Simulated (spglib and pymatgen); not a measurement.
## Cu₄As₂O₉ in P-1

Space group P-1 (No. 2); a = 6.4069 Å, b = 7.6702 Å, c = 8.2534 Å, α = 98.74°, β = 112.44°, γ = 97.88°

```json
[
 {"atom": "Cu", "site": "2i", "symmetry": "1", "x": "0.3809", "y": "0.6138", "z": "0.2567"},
 {"atom": "Cu", "site": "2i", "symmetry": "1", "x": "0.1465", "y": "0.8807", "z": "0.0857"},
 {"atom": "Cu", "site": "2i", "symmetry": "1", "x": "0.6525", "y": "0.1584", "z": "0.4496"},
 {"atom": "Cu", "site": "2i", "symmetry": "1", "x": "0.0952", "y": "0.3556", "z": "0.7325"},
 {"atom": "As", "site": "2i", "symmetry": "1", "x": "0.1311", "y": "0.2314", "z": "0.3518"},
 {"atom": "As", "site": "2i", "symmetry": "1", "x": "0.5016", "y": "0.2888", "z": "0.0881"},
 {"atom": "O", "site": "2i", "symmetry": "1", "x": "0.4976", "y": "0.1144", "z": "0.1913"},
 {"atom": "O", "site": "2i", "symmetry": "1", "x": "0.3741", "y": "0.1724", "z": "0.4905"},
 {"atom": "O", "site": "2i", "symmetry": "1", "x": "0.7703", "y": "0.6903", "z": "0.0293"},
 {"atom": "O", "site": "2i", "symmetry": "1", "x": "0.6261", "y": "0.4889", "z": "0.2528"},
 {"atom": "O", "site": "2i", "symmetry": "1", "x": "0.3392", "y": "0.7198", "z": "0.0363"},
 {"atom": "O", "site": "2i", "symmetry": "1", "x": "0.9924", "y": "0.0684", "z": "0.1556"},
 {"atom": "O", "site": "2i", "symmetry": "1", "x": "0.1950", "y": "0.7762", "z": "0.2907"},
 {"atom": "O", "site": "2i", "symmetry": "1", "x": "0.0346", "y": "0.7687", "z": "0.5287"},
 {"atom": "O", "site": "2i", "symmetry": "1", "x": "0.1731", "y": "0.4398", "z": "0.3142"}
]
```

Task: Decompose the zone-centre vibrations into irreducible representations and say which are IR or Raman active.

Result: Point group -1, 30 atoms in the primitive cell, 90 modes. Γ = 45Ag + 45Au. Acoustic: 3Au. IR active: 42Au. Raman active: 45Ag. Silent: none. (Labels as in phonopy's character tables, standard setting.)

The structure is the DFT-relaxed one (GGA, GGA+U or r2SCAN) of Materials Project entry mp-559159. Worked out with spglib and pymatgen to 0.01 Å.
